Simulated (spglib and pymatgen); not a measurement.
A powder of Ag2PHO4 is trigonal.

Simulated powder pattern, Cu Kα, λ = 1.54184 Å (kinematic, ideal powder, no thermal factors, no anomalous dispersion; the 18 strongest lines at most, above 1 %, up to 2θ = 90°):

```csv
2θ (°),I/Imax (%)
16.29,32
19.01,5.7
29.48,35
30.10,100
33.86,21
34.41,16
34.71,50
38.57,10
44.03,7.0
45.21,19
48.59,16
49.51,26
50.31,13
58.67,12
59.39,16
60.74,8.1
68.94,5.6
77.13,5.7
```

**Question.** Assign Miller indices and find the cell.

**Answer.** Centring P, a = 6.283 Å, b = 6.283 Å, c = 9.090 Å, α = 90.00°, β = 90.00°, γ = 120.00°. Lines: 16.29° (1 0 -1 0), 19.01° (1 0 -1 1), 29.48° (0003), 30.10° (1 1 -2 1)+(2 -1 -1 1), 33.86° (1 0 -1 3), 34.41° (2 0 -2 1), 34.71° (2 -1 -1 2)+(1 1 -2 2), 38.57° (2 0 -2 2), 44.03° (2 1 -3 0), 45.21° (2 1 -3 1)+(3 -1 -2 1), 48.59° (3 -1 -2 2)+(2 1 -3 2), 49.51° (1 1 -2 4)+(2 -1 -1 4), 50.31° (3 0 -3 0), 58.67° (2 -1 -1 5)+(1 1 -2 5), 59.39° (3 0 -3 3), 60.74° (2 1 -3 4)+(3 -1 -2 4), 68.94° (3 -1 -2 5)+(2 1 -3 5), 77.13° (5 -2 -3 1)+(3 2 -5 1). The structure behind the pattern has space group P3₁12 (No. 151); the lines alone need not fix it.

The structure is the DFT-relaxed one (GGA, GGA+U or r2SCAN) of Materials Project entry mp-707138. By spglib and pymatgen, symprec 0.01 Å.
